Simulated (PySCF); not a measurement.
Gas-phase reaction: CH4 + 4 C2H2 (acetylene) → 3 C3H4 (allene)

Energies from PySCF, thermal terms from the rigid-rotor harmonic-oscillator model, ideal gas at 1 bar. Table values come from the NASA 1993 polynomials. † marks an energy on the PBE0/def2-TZVP geometry and frequencies; other levels use their own. MP2 freezes the core. All species are closed-shell singlets. MP2 isn't extrapolated to the basis-set limit.

```csv
level,"ΔH°(298 K), kJ"
table,-265.4
M06-2X/def2-TZVP†,…
MP2/def2-SVP†,…
MP2/def2-TZVPP†,-244.1
PBE/def2-SVP,-413.2
PBE0/def2-SVP†,…
LDA/def2-TZVP†,…
ωB97X-V/def2-TZVP†,-331.5
```

**Question.** Fill in the missing entries.

**Answer.** 
- M06-2X/def2-TZVP†, ΔH°(298 K), kJ: -306.3
- MP2/def2-SVP†, ΔH°(298 K), kJ: -255.7
- PBE0/def2-SVP†, ΔH°(298 K), kJ: -409.1
- LDA/def2-TZVP†, ΔH°(298 K), kJ: -463.0
